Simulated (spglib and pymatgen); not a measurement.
# NbSiAs: a form to analyse

```cif
data_As2Nb2Si2
_chemical_formula_sum 'Nb2 Si2 As2'
_space_group_name_H-M_alt 'P4/nmm :1'
_space_group_IT_number 129
_space_group_name_Hall 'P 4ab 2ab -1ab'
_cell_length_a 3.50908
_cell_length_b 3.50908
_cell_length_c 7.94664
_cell_angle_alpha 90.000
_cell_angle_beta 90.000
_cell_angle_gamma 90.000
loop_
_space_group_symop_operation_xyz
  'x, y, z'
  '-y+1/2, x+1/2, z'
  '-x, -y, z'
  'y+1/2, -x+1/2, z'
  'x+1/2, -y+1/2, -z'
  '-y, -x, -z'
  '-x+1/2, y+1/2, -z'
  'y, x, -z'
  '-x+1/2, -y+1/2, -z'
  'y, -x, -z'
  'x+1/2, y+1/2, -z'
  '-y, x, -z'
  '-x, y, z'
  'y+1/2, x+1/2, z'
  'x, -y, z'
  '-y+1/2, -x+1/2, z'
loop_
_atom_site_label
_atom_site_type_symbol
_atom_site_symmetry_multiplicity
_atom_site_Wyckoff_symbol
_atom_site_fract_x
_atom_site_fract_y
_atom_site_fract_z
_atom_site_occupancy
Nb1 Nb 2 c 0.50000 0.00000 0.25352 1
Si1 Si 2 a 0.00000 0.00000 0.00000 1
As1 As 2 c 0.00000 0.50000 0.38639 1
```

Problem. Which lines does a powder of this crystal give with Cu Kα radiation (λ = 1.54184 Å)?

Solution. Simulated powder pattern, Cu Kα, λ = 1.54184 Å (kinematic, ideal powder, no thermal factors, no anomalous dispersion; the 30 strongest lines at most, above 1 %, up to 2θ = 90°):

```json
[
 {"2θ (°)": "11.13", "d (Å)": "7.947", "I/Imax (%)": "22", "hkl": "(001)"},
 {"2θ (°)": "22.38", "d (Å)": "3.973", "I/Imax (%)": "16", "hkl": "(002)"},
 {"2θ (°)": "27.79", "d (Å)": "3.210", "I/Imax (%)": "25", "hkl": "(101)"},
 {"2θ (°)": "33.84", "d (Å)": "2.649", "I/Imax (%)": "11", "hkl": "(003)"},
 {"2θ (°)": "34.09", "d (Å)": "2.630", "I/Imax (%)": "39", "hkl": "(102)"},
 {"2θ (°)": "36.20", "d (Å)": "2.481", "I/Imax (%)": "65", "hkl": "(110)"},
 {"2θ (°)": "37.99", "d (Å)": "2.369", "I/Imax (%)": "43", "hkl": "(111)"},
 {"2θ (°)": "42.77", "d (Å)": "2.114", "I/Imax (%)": "100", "hkl": "(103)"},
 {"2θ (°)": "42.98", "d (Å)": "2.105", "I/Imax (%)": "48", "hkl": "(112)"},
 {"2θ (°)": "45.67", "d (Å)": "1.987", "I/Imax (%)": "1.9", "hkl": "(004)"},
 {"2θ (°)": "52.13", "d (Å)": "1.755", "I/Imax (%)": "44", "hkl": "(200)"},
 {"2θ (°)": "52.96", "d (Å)": "1.729", "I/Imax (%)": "1.9", "hkl": "(104)"},
 {"2θ (°)": "53.48", "d (Å)": "1.713", "I/Imax (%)": "2.1", "hkl": "(201)"},
 {"2θ (°)": "57.41", "d (Å)": "1.605", "I/Imax (%)": "4.9", "hkl": "(202)"},
 {"2θ (°)": "58.03", "d (Å)": "1.589", "I/Imax (%)": "3.0", "hkl": "(005)"},
 {"2θ (°)": "60.10", "d (Å)": "1.540", "I/Imax (%)": "5.3", "hkl": "(211)"},
 {"2θ (°)": "63.61", "d (Å)": "1.463", "I/Imax (%)": "6.9", "hkl": "(203)"},
 {"2θ (°)": "63.76", "d (Å)": "1.460", "I/Imax (%)": "12", "hkl": "(212)"},
 {"2θ (°)": "64.35", "d (Å)": "1.448", "I/Imax (%)": "18", "hkl": "(105)"},
 {"2θ (°)": "69.64", "d (Å)": "1.350", "I/Imax (%)": "46", "hkl": "(213)"},
 {"2θ (°)": "71.19", "d (Å)": "1.324", "I/Imax (%)": "2.0", "hkl": "(006)"},
 {"2θ (°)": "76.83", "d (Å)": "1.241", "I/Imax (%)": "14", "hkl": "(220)"},
 {"2θ (°)": "76.95", "d (Å)": "1.239", "I/Imax (%)": "4.7", "hkl": "(106)"},
 {"2θ (°)": "81.76", "d (Å)": "1.178", "I/Imax (%)": "4.5", "hkl": "(205)"},
 {"2θ (°)": "82.57", "d (Å)": "1.168", "I/Imax (%)": "14", "hkl": "(116)"},
 {"2θ (°)": "86.65", "d (Å)": "1.124", "I/Imax (%)": "3.0", "hkl": "(223)"},
 {"2θ (°)": "86.79", "d (Å)": "1.122", "I/Imax (%)": "2.7", "hkl": "(302)"},
 {"2θ (°)": "87.32", "d (Å)": "1.117", "I/Imax (%)": "16", "hkl": "(215)"},
 {"2θ (°)": "88.01", "d (Å)": "1.110", "I/Imax (%)": "10", "hkl": "(310)"},
 {"2θ (°)": "89.09", "d (Å)": "1.099", "I/Imax (%)": "7.6", "hkl": "(311)"}
]
```

Coordinates from mp-21907 of the Materials Project (computed, not measured). By spglib and pymatgen, symprec 0.01 Å.
